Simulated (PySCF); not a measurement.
Gas-phase reaction: 2 SnCl2 + 3 SnH3F ⇌ SnHF3 + 2 SnH3Cl + 2 SnHCl

Computed with PySCF and rigid-rotor harmonic-oscillator thermochemistry at 1 bar. † marks an energy on the PBE0/def2-TZVP geometry and frequencies; other levels use their own. MP2 and CCSD(T) freeze the core. All species are closed-shell singlets. B3LYP is the form with VWN-RPA correlation. Sn: scalar-relativistic def2 core potential, no spin-orbit coupling. SnH3F, SnHF3, SnH3Cl, SnHCl: computed as isolated molecules; such fragments, hydroxides, amides, oligomers or adducts are transient or little studied in the gas. MP2 isn't extrapolated to the basis-set limit; its ΔH°(298 K) is 113.4 kJ in def2-SVP and 129.8 kJ in def2-TZVPP. CCSD(T) isn't extrapolated to the basis-set limit; its ΔH°(298 K) is 110.7 kJ in def2-SVP and 118.2 kJ in def2-TZVPP. The harmonic model lacks anharmonicity and excited electronic states, which grow with temperature; levels with a mode under 35 cm⁻¹ are left out. Soft modes under 120 cm⁻¹ make the harmonic entropy rough for SnCl2.

```csv
level,"ΔE electronic, kJ","ΔH°(298 K), kJ","ΔS°(298 K), J/K","ΔG°(600 K), kJ"
B3LYP/def2-TZVP†,142,137,7,132
BLYP/def2-TZVP†,148,144,7,139
CCSD(T)/def2-SVP†,115,111,7,106
HF/def2-TZVP†,110,105,7,101
MP2/def2-SVP†,118,113,7,109
PBE/def2-SVP,141,136,8,131
PBE0/def2-QZVP†,134,129,7,124
PBE0/def2-TZVP,133,128,7,124
ωB97X-V/def2-TZVP†,127,123,7,118
```
ΔH° is lowest at HF/def2-TZVP† and highest at BLYP/def2-TZVP†. No reference value is set beside these.
